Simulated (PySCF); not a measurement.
Computed properties of NaH, SMILES [NaH]

NaH, SMILES [NaH]. Coordinates come from a B3LYP-D3(BJ)/def2-TZVPD optimisation. The values are those of a single conformer. All values are computed for the isolated molecule unless a solvent is named; none is compared with measurement here.

**Structure.** The optimised structure has C∞v symmetry. All 1 harmonic modes at B3LYP-D3(BJ)/def2-TZVPD (PySCF) are real, so it is a minimum.

**Vibrations.** The strongest infrared lines (harmonic, unscaled, degenerate partners summed) lie at 1181 cm⁻¹ (212 km/mol, H 96 %). The softest mode is at 1181 cm⁻¹ and the zero-point energy is 1.7 kcal/mol.

**Electronic structure.** ωB97X/def2-TZVPD (PySCF) places the frontier levels at -7.29 and 0.06 eV, a gap of 7.35 eV, and gives a dipole moment of 6.76 D and a mean polarisability of 36.4 bohr³. PBE/def2-TZVPD (PySCF) at the same geometry gives -4.25 and -1.80 eV, so its gap is 4.90 eV narrower. An orbital gap is neither the optical nor the fundamental gap.

**Excitations.** TDDFT-B3LYP/def2-TZVPD (PySCF) has S1 at 3.25 eV (382 nm, f = 0.188, bright); the most intense of the 10 singlets computed lies at 4.13 eV (f = 0.39). Strengths of degenerate partners are summed. T1 (TDA) is at 2.18 eV. TDDFT-PBE/def2-TZVPD (PySCF) puts S1 at 3.11 eV. No vertical singlet excitation falls in the visible range (under 3.1 eV).

**NMR.** GIAO shifts at HF/pcSseg-2 (PySCF) (non-relativistic, atoms alike by connectivity averaged): ¹H at 5.8 ppm against TMS.
